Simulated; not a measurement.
# Ta2NO2 MXene monolayer in a perpendicular field

Aim: how the Ta2NO2 MXene monolayer screens a field along its normal, and what the field does to its bands. A positive field points along +c.

Method: plane-wave DFT, PBE-D3(BJ), built-in PAW.

**1. Starting point**

The cell holds 5 atoms: 2 O, 2 Ta and 1 N. Cell: a = 3.155 Å, b = 3.155 Å, c = 40.822 Å, α = 90.0°, β = 90.0°, γ = 120.0°. Vacuum lies along c.

**2. Relaxation**

The starting cell is a guess, so the in-plane lattice and the atoms are relaxed first, with the slab cut off from its images along the normal.

File input.yaml:

```yaml
crystal:
  lattice:
    - [3.15458, 0.0, 0.0]
    - [-1.57729, 2.7319464183, 0.0]
    - [0.0, 0.0, 40.8216887729]
  atoms:
    - { symbol: O, position: [0.3333333333, 0.6666666667, 0.4397172322] }
    - { symbol: Ta, position: [0.6666666667, 0.3333333333, 0.4695085319], spin: 1.0 }
    - { symbol: "N", position: [0.0, 0.0, 0.5] }
    - { symbol: Ta, position: [0.3333333333, 0.6666666667, 0.5304914681], spin: 1.0 }
    - { symbol: O, position: [0.6666666667, 0.3333333333, 0.5602827678] }
  periodic: [true, true, false]
magnetization:
  spin_polarized: true
kpoints:
  mp_grid: { grid: [12, 12, 1] }
hamiltonian:
  xc: pbe
  dispersion: d3bj
scf:
  occupations: { method: fermi_dirac, width: 0.05 }
  convergence: { dr2_threshold: 1.0e-09 }
relax:
  f_tol: 0.004
  max_steps: 90
  cell: {}
output:
  write_potential: true
  write_density: true
  volumetric_format: npy
```

Launch:

```
dft run input.yaml --threads 2 --pin off --max-ram 3072MiB --backend cpu --events-out ev --progress --plain --runs-dir out
```

Planned after this: atoms held, field 0; single point, field 0.1 V/Å; atoms held, field -0.1 V/Å; response, atoms held. Settings of the main run: cutoff 420 eV, 18×18×1 k-mesh, smearing width 0.02585 eV, 1 layers, stack Ta2NO2 MXene monolayer.

**Question.** What will these runs give for the equivalent conductor thickness, atoms held?

The induced dipole equals that of a perfect conductor 5.53 Å thick, while the outer atoms lie 4.56 Å apart. There is no gap over 0.03 eV, with or without the field. The first relaxation ran with spin and lost its moment, and the later runs have none; other magnetic states were not tried.

- gap without field: none
- work function, upper face: 5.26 eV
- equivalent conductor thickness, atoms held: 5.53 Å

Spin-orbit coupling is left out, which matters for the bands of elements this heavy. The MXene's terminations sit over the metal atoms of its far layer; the site over carbon or nitrogen, which some compounds prefer, was not run.

Measured cost of this study's runs, whether or not they are used above (Ta2NO2, 5 atoms, cutoff 420 eV), all on 2 threads of Arm Neoverse V1, shared host:

| run | level | k-mesh | runs | wall time |
| --- | --- | --- | --- | --- |
| cell relaxation | PBE-D3(BJ), spin-polarised | 12×12×1 | 1 | 2.2 min |
| SCF, bands and DOS | PBE-D3(BJ) | 18×18×1 | 1 | 20 s |
| SCF and bands | PBE-D3(BJ) | 18×18×1 | 2 | 23 s each |

[Logs are printed without paths, hosts, clocks, repeated set-up lines and the standing remarks that a program may print on its own settings, such as how far it seeks lower states.]

[Hosts, paths, dates, database ids (printed as entryN), source tags and the programs' standing remarks are cut or masked in the printed files.]

[Maps of the electrostatic potential energy from the program leave out the sawtooth potential of an applied field or a dipole correction, so their vacuum need not be flat; planar profiles and work functions include it.]
